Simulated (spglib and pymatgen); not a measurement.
Space group Cmcm (No. 63); a = 4.317 Å, b = 10.503 Å, c = 7.548 Å, α = β = γ = 90.00°

```
atom  site  symmetry       x       y       z
----  ----  --------  ------  ------  ------
Ca      4c       m2m  0.0000  0.5599  0.2500
In      8f       m..  0.0000  0.1513  0.5529
Ni      4c       m2m  0.0000  0.2816  0.2500
```

In the conventional cell, repeated periodically, the Ni atom at (0.0000, 0.2816, 0.2500) of the first cell is replaced by Sc; no atom relaxes.

Q: What space group results, and how do the sites split?

A: Orthorhombic, point group mm2 (order 4, from 8), Pearson symbol oP16. (No energy is implied.) Sites in one of the equivalent settings:

Space group Pmm2 (No. 25); a = 4.317 Å, b = 7.548 Å, c = 10.503 Å, α = β = γ = 90.00°

```
atom  site  symmetry       x       y       z
----  ----  --------  ------  ------  ------
Ca      1a       mm2  0.0000  0.0000  0.5599
Ca      1d       mm2  0.5000  0.5000  0.9401
In      2g       m..  0.0000  0.1971  0.8487
In      2h       m..  0.5000  0.3029  0.6513
Ni      1c       mm2  0.5000  0.0000  0.7816
Sc      1b       mm2  0.0000  0.5000  0.7184
Ca      1c       mm2  0.5000  0.0000  0.0599
Ca      1b       mm2  0.0000  0.5000  0.4401
In      2h       m..  0.5000  0.1971  0.3487
In      2g       m..  0.0000  0.3029  0.1513
Ni      1a       mm2  0.0000  0.0000  0.2816
Ni      1d       mm2  0.5000  0.5000  0.2184
```

Coordinates from mp-1080611 of the Materials Project (computed, not measured). Worked out with spglib and pymatgen to 0.01 Å.
